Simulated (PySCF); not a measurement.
C3H6F2, SMILES CCC(F)F.

Geometry: B3LYP-D3(BJ)/def2-SVP. One conformer was computed; it need not be the lowest.

Two levels are set side by side: PBE/def2-TZVP (PySCF) and PBE0/def2-TZVP (PySCF). Same geometry, gas phase. Differences are taken from unrounded values.

```
quantity                      PBE0
---------------------------  -----
orbital gap (eV)             10.63
highest occupied level (eV)  -9.38
lowest empty level (eV)       1.25
dipole moment (D)             2.11
mean polarisability (bohr³)   38.9
```

Problem. What does PBE give, and how far is it from PBE0? (An estimate is asked for; the answer gives what the named calculation found.)

Solution. 
```tsv
quantity	PBE	PBE minus PBE0
orbital gap (eV)	8.14	-2.49
highest occupied level (eV)	-7.70	1.68
lowest empty level (eV)	0.44	-0.81
dipole moment (D)	1.97	-0.13
mean polarisability (bohr³)	40.4	1.5
```

PBE's occupied levels lie high since its potential decays too fast outside the molecule; exact exchange lowers them and widens the gap. Loosely held outer electrons make PBE densities more polarisable. Differences between two approximate levels are no errors against the true value.

Rough cost on one machine, each run with all the roots and properties that it gave: PBE0 against PBE within a factor of 2.
